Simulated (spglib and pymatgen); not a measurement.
GdHoAl6: a form to analyse

```
GdHoAl6
1.0
    6.26562     0.00000     0.00000
   -3.13281     5.42619     0.00000
    0.00000     0.00000     4.59009
Gd Ho Al
1 1 6
Direct
  0.00000   0.00000   0.50000
  0.66667   0.33333   0.00000
  0.04135   0.52067   0.50000
  0.47933   0.95865   0.50000
  0.47933   0.52067   0.50000
  0.62367   0.81183   0.00000
  0.18817   0.37633   0.00000
  0.18817   0.81183   0.00000
```

**Question.** Compute the reciprocal basis b1, b2, b3 (a_i·b_j = 2π δ_ij).

**Answer.** rows in 1/Å:
```
1.0028  0.5790  0.0000
0.0000  1.1579  0.0000
0.0000  0.0000  1.3689
```

Zone volume 1.589 Å⁻³.

**Question.** How many irreducible k-points remain of a Γ-centred 6×6×7 mesh, with time reversal?

**Answer.** 28 of 252.

Coordinates from mp-1224644 of the Materials Project (computed, not measured). By spglib and pymatgen, symprec 0.01 Å.
